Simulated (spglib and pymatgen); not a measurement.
The cell below is in an arbitrary setting: basis, origin, orientation and order of atoms are not standard.

```xyz
24
Lattice="-0.7559 0.0000 7.0999 0.0000 -6.9650 0.0000 7.6574 0.0000 -7.0999" Properties=species:S:1:pos:R:3 pbc="T T T"
F      4.3914    -0.3200    -3.2225
F      4.0134    -5.2253     0.3274
F      7.0643    -1.7428    -3.0299
F      7.4422    -3.8025    -6.5799
O      4.4014    -3.1347    -1.7126
O      4.2549    -0.7986    -0.5462
O      4.0235    -2.4106     1.8373
O      1.8289    -6.6679     1.4817
O      7.2007    -1.2641    -5.7062
O      6.6763    -6.6172    -0.9899
O      1.9694    -2.3599    -0.6343
O      1.4509    -5.8424     5.0317
O      6.8228    -4.2811    -2.1563
O      7.0542    -5.8931    -4.5398
O      1.5914    -3.1854     2.9156
O      4.6328    -4.7466    -4.0961
Se     0.0964    -5.3281     5.9094
Se     2.9460    -3.6997     2.0379
Se     3.3239    -1.8456    -1.5121
Se     0.4743    -0.2172     2.3595
Yb     6.5132    -2.0807    -0.9109
Yb     6.8911    -3.4645    -4.4608
Yb     4.5645    -5.5632    -1.7916
Yb     4.1866    -6.9470     1.7584
```

Problem. Find the space group, the conventional cell and the occupied Wyckoff positions.

Solution. Monoclinic, point group 2/m, Pearson symbol mP24; the primitive cell holds 24 atoms. Sites, in one of the equivalent choices of origin:

Space group P2₁/c (No. 14); a = 6.902 Å, b = 6.965 Å, c = 7.140 Å, α = γ = 90.00°, β = 96.08°

```
atom  site  symmetry       x       y       z
----  ----  --------  ------  ------  ------
Yb      4e         1  0.1480  0.6507  0.3120
Se      4e         1  0.3234  0.1169  0.2727
O       4e         1  0.5061  0.1907  0.1490
O       4e         1  0.1736  0.9666  0.1366
O       4e         1  0.1704  0.3020  0.3009
F       4e         1  0.1951  0.6021  0.0136
```

The structure is the DFT-relaxed one (GGA, GGA+U or r2SCAN) of Materials Project entry mp-553963. (spglib and pymatgen; tolerance 0.01 Å.)
